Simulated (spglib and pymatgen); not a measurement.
## Li$_{2}$Mn$_{3}$SbO$_{8}$: one structure

A powder of Li$_{2}$Mn$_{3}$SbO$_{8}$ is trigonal.

Simulated powder pattern, Cu Kα1, λ = 1.54056 Å (kinematic, ideal powder, no thermal factors, no anomalous dispersion; the 18 strongest lines at most, above 1 %, up to 2θ = 90°):

```json
[
 {"2θ (°)": "19.24", "I/Imax (%)": "100"},
 {"2θ (°)": "24.89", "I/Imax (%)": "32"},
 {"2θ (°)": "29.61", "I/Imax (%)": "7.3"},
 {"2θ (°)": "32.29", "I/Imax (%)": "37"},
 {"2θ (°)": "34.32", "I/Imax (%)": "11"},
 {"2θ (°)": "34.91", "I/Imax (%)": "48"},
 {"2θ (°)": "35.55", "I/Imax (%)": "28"},
 {"2θ (°)": "39.06", "I/Imax (%)": "13"},
 {"2θ (°)": "44.37", "I/Imax (%)": "29"},
 {"2θ (°)": "46.92", "I/Imax (%)": "12"},
 {"2θ (°)": "49.76", "I/Imax (%)": "11"},
 {"2θ (°)": "51.07", "I/Imax (%)": "12"},
 {"2θ (°)": "54.25", "I/Imax (%)": "20"},
 {"2θ (°)": "56.02", "I/Imax (%)": "12"},
 {"2θ (°)": "58.85", "I/Imax (%)": "25"},
 {"2θ (°)": "61.46", "I/Imax (%)": "22"},
 {"2θ (°)": "64.86", "I/Imax (%)": "9.1"},
 {"2θ (°)": "71.15", "I/Imax (%)": "7.3"}
]
```

Index the lines and give the lattice centring and cell parameters.

Centring P, a = 6.0296 Å, b = 6.0296 Å, c = 9.8031 Å, α = 90.00°, β = 90.00°, γ = 120.00°. Lines: 19.24° (1 0 -1 1), 24.89° (1 0 -1 2), 29.61° (1 1 -2 0), 32.29° (1 0 -1 3), 34.32° (2 0 -2 0), 34.91° (1 1 -2 2)+(2 -1 -1 2), 35.55° (2 0 -2 1), 39.06° (2 0 -2 2), 44.37° (2 0 -2 3), 46.92° (3 -1 -2 1)+(2 1 -3 1), 49.76° (2 1 -3 2)+(3 -1 -2 2), 51.07° (2 0 -2 4), 54.25° (2 1 -3 3)+(3 -1 -2 3), 56.02° (3 0 -3 2), 58.85° (2 0 -2 5), 61.46° (2 2 -4 0), 64.86° (2 -1 -1 6)+(1 1 -2 6), 71.15° (4 -1 -3 3)+(3 1 -4 3). The structure behind the pattern has space group P31c (No. 159); the lines alone need not fix it.

Structure: Materials Project mp-763186, relaxed with DFT. Worked out with spglib and pymatgen to 0.01 Å.
